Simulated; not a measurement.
C2H6Si, SMILES `C[C][SiH3]` (lower triplet) (charge 0, multiplicity 3). This triplet lies 0.64 eV below the relaxed singlet at the level frozen-core CCSD(T)/cc-pVTZ // B3LYP-D3(BJ)/def2-TZVP.

Cartesian coordinates (Å):
```xyz
9

C     -1.6082    -0.1964    -0.0542
C     -0.1967     0.0278    -0.3142
Si     1.5655     0.1984     0.0111
H     -2.0189     0.5451     0.6453
H     -1.7919    -1.1885     0.3815
H     -2.2047    -0.1347    -0.9729
H      1.8377     1.3168     0.9543
H      2.2865     0.4758    -1.2547
H      2.1308    -1.0442     0.6038
```
Charge 0, spin multiplicity 3.

Frozen-core energies in 6-31g from the program at a geometry from B3LYP-D3(BJ)/def2-TZVP; the HF reference has <S^2> = 2.03 and the T1 diagnostic is 0.012.

```json
[
 {"level": "HF", "energy (Ha)": "-367.97451"},
 {"level": "MP2", "energy (Ha)": "-368.16668"},
 {"level": "CCSD", "energy (Ha)": "-368.21130"},
 {"level": "CCSD(T)", "energy (Ha)": "-368.21583"}
]
```

Problem. Estimate the energies of CCSDT and CCSDT(Q), and give each level's difference from CCSDT(Q).

Solution. 
```tsv
level	energy (Ha)	difference from CCSDT(Q) (mHa)
MP2	-368.16668	50.28
CCSD	-368.21130	5.66
CCSD(T)	-368.21583	1.12
CCSDT	-368.21673	0.23
CCSDT(Q)	-368.21696	0.00
```
